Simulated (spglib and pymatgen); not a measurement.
Ta4S9Br8 in I4mm

```cif
data_Br16S18Ta8
_chemical_formula_sum 'Ta8 S18 Br16'
_space_group_name_H-M_alt 'I4mm'
_space_group_IT_number 107
_space_group_name_Hall 'I 4 -2'
_cell_length_a 13.10604
_cell_length_b 13.10604
_cell_length_c 7.15623
_cell_angle_alpha 90.000
_cell_angle_beta 90.000
_cell_angle_gamma 90.000
loop_
_atom_site_label
_atom_site_type_symbol
_atom_site_symmetry_multiplicity
_atom_site_Wyckoff_symbol
_atom_site_fract_x
_atom_site_fract_y
_atom_site_fract_z
_atom_site_occupancy
Ta1 Ta 8 d 0.00000 0.17906 0.93418 1
S1 S 8 c 0.30778 0.30778 0.43003 1
S2 S 8 c 0.13265 0.13265 0.17162 1
S3 S 2 a 0.00000 0.00000 0.82848 1
Br1 Br 8 d 0.00000 0.22775 0.59717 1
Br2 Br 8 d 0.00000 0.35327 0.07182 1
```

Question: Decompose the zone-centre vibrations into irreducible representations and say which are IR or Raman active.

Answer: Point group 4mm, 21 atoms in the primitive cell, 63 modes. Γ = 11A1 + 5A2 + 8B1 + 7B2 + 16E. Acoustic: A1 + E. IR active: 10A1 + 15E. Raman active: 10A1 + 8B1 + 7B2 + 15E. Silent: 5A2. (Labels as in phonopy's character tables, standard setting.)

Coordinates from mp-559724 of the Materials Project (computed, not measured). Worked out with spglib and pymatgen to 0.01 Å.
